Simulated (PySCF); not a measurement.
Gas-phase reaction: GeHF3 + 2 H ⇌ GeH3F + F2

Method: PySCF energies plus ideal-gas RRHO corrections (1 bar). † marks an energy on the PBE0/def2-TZVP geometry and frequencies. MP2 freezes the core. Open shells (unrestricted): H (multiplicity 2); the rest are closed-shell singlets. Ge: all electrons, no relativistic terms. GeHF3: computed as isolated molecules; such fragments, hydroxides, amides, oligomers or adducts are transient or little studied in the gas. MP2 isn't extrapolated to the basis-set limit.

PBE/def2-TZVP† gives ΔH°(298 K) = 205 kJ.

**Question.** What do LDA/def2-TZVP†, MP2/def2-SVP†, MP2/def2-TZVPP† give?

**Answer.** LDA/def2-TZVP†: 189 kJ; MP2/def2-SVP†: 289 kJ; MP2/def2-TZVPP†: 290 kJ. For scale, ΔH°(298 K) is 205 kJ at this level, 226 kJ at ωB97M-V/def2-TZVP†, and runs from 26 to 377 kJ over the 20 levels computed.
